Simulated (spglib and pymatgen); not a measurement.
## TaSe₂ in P6₃mc

Space group P6₃mc (No. 186); a = b = 3.477 Å, c = 26.917 Å, α = β = 90.00°, γ = 120.00°

| atom | site | symmetry | x | y | z |
|---|---|---|---|---|---|
| Ta | 2b | 3m. | 0.6667 | 0.3333 | 0.3733 |
| Ta | 2b | 3m. | 0.6667 | 0.3333 | 0.1221 |
| Se | 2b | 3m. | 0.3333 | 0.6667 | 0.4352 |
| Se | 2b | 3m. | 0.3333 | 0.6667 | 0.3114 |
| Se | 2a | 3m. | 0.0000 | 0.0000 | 0.0602 |
| Se | 2a | 3m. | 0.0000 | 0.0000 | 0.1838 |

In the conventional cell, repeated periodically, the Se atom at (0.0000, 0.0000, 0.1838) of the first cell is replaced by Sc; no atom relaxes.

Q: Which space group has the crystal after this change?

A: Trigonal, point group 3m (order 6, from 12), Pearson symbol hP12. (No energy is implied.) Sites in one of the equivalent settings:

Space group P3m1 (No. 156); a = 3.477 Å, b = 3.477 Å, c = 26.917 Å, α = 90.00°, β = 90.00°, γ = 120.00°

```csv
atom,site,symmetry,x,y,z
Ta,1c,3m.,0.6667,0.3333,0.3733
Ta,1b,3m.,0.3333,0.6667,0.8733
Ta,1c,3m.,0.6667,0.3333,0.1221
Ta,1b,3m.,0.3333,0.6667,0.6221
Se,1c,3m.,0.6667,0.3333,0.9352
Se,1b,3m.,0.3333,0.6667,0.4352
Se,1c,3m.,0.6667,0.3333,0.8114
Se,1b,3m.,0.3333,0.6667,0.3114
Se,1a,3m.,0.0000,0.0000,0.0602
Se,1a,3m.,0.0000,0.0000,0.5602
Sc,1a,3m.,0.0000,0.0000,0.1838
Se,1a,3m.,0.0000,0.0000,0.6838
```

Structure: Materials Project mp-7926, relaxed with DFT. Analysis: spglib and pymatgen, 0.01 Å.
